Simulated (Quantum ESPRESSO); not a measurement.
Band structure of CoO (P1, 2 atoms in the cell).

```xyz
2
Lattice="0.0000 2.0540 2.0540 2.0540 0.0000 2.0540 2.0540 2.0540 0.0000" Properties=species:S:1:pos:R:3 pbc="T T T"
O     -0.0007    -0.0386    -0.0538
Co     2.0548     2.0926     2.1078
```
Moments meant for the start (each program seeds them in its own way; μB, in the order of the atoms O Co): 0.0 3.0.

Method of the run: PBE, GBRV 1.5 ultrasoft (PBE) pseudopotentials (plane waves; Quantum ESPRESSO).

Settings: ecutwfc = 50 Ry; ecutrho = 400 Ry; occupations = smearing; smearing = methfessel-paxton; degauss = 0.0147 Ry; nspin = 2; potentials = {O: o_pbe_v1.2.uspp.F.UPF, Co: co_pbe_v1.2.uspp.F.UPF}; K_POINTS = automatic 6 6 6 0 0 0; conv_thr = 1e-11 Ry; mixing_beta = 0.5.

The starting cell was generated: these elements placed on a structure prototype, without a prior relaxation; it need not be a known phase or ordering of this composition. Its atoms were displaced at random from the sites of space group no. 225. With one magnetic atom in the cell only a parallel order is possible.

Levels in eV from the Fermi level, bands 10 to 17 of the first spin channel:
```json
[
 {"point": "Γ", "10": "-3.36", "11": "-2.97", "12": "-2.79", "13": "-2.63", "14": "1.40", "15": "16.81", "16": "18.65", "17": "18.72"},
 {"point": "X", "10": "-2.75", "11": "-2.22", "12": "-2.21", "13": "-2.17", "14": "6.34", "15": "10.39", "16": "11.86", "17": "16.90"},
 {"point": "W", "10": "-2.64", "11": "-2.27", "12": "-2.21", "13": "-1.15", "14": "8.73", "15": "10.44", "16": "10.51", "17": "13.63"},
 {"point": "K", "10": "-2.37", "11": "-2.21", "12": "-1.83", "13": "-1.18", "14": "7.97", "15": "10.10", "16": "10.38", "17": "16.09"},
 {"point": "L", "10": "-2.52", "11": "-1.94", "12": "0.26", "13": "0.38", "14": "5.20", "15": "10.05", "16": "14.02", "17": "14.06"},
 {"point": "U", "10": "-2.37", "11": "-2.15", "12": "-1.86", "13": "-1.13", "14": "7.95", "15": "10.11", "16": "10.30", "17": "16.14"}
]
```

Bands cross the Fermi level along this path, so the cell is metallic at this level.

The net moment of the cell came out as 2.71 μB.
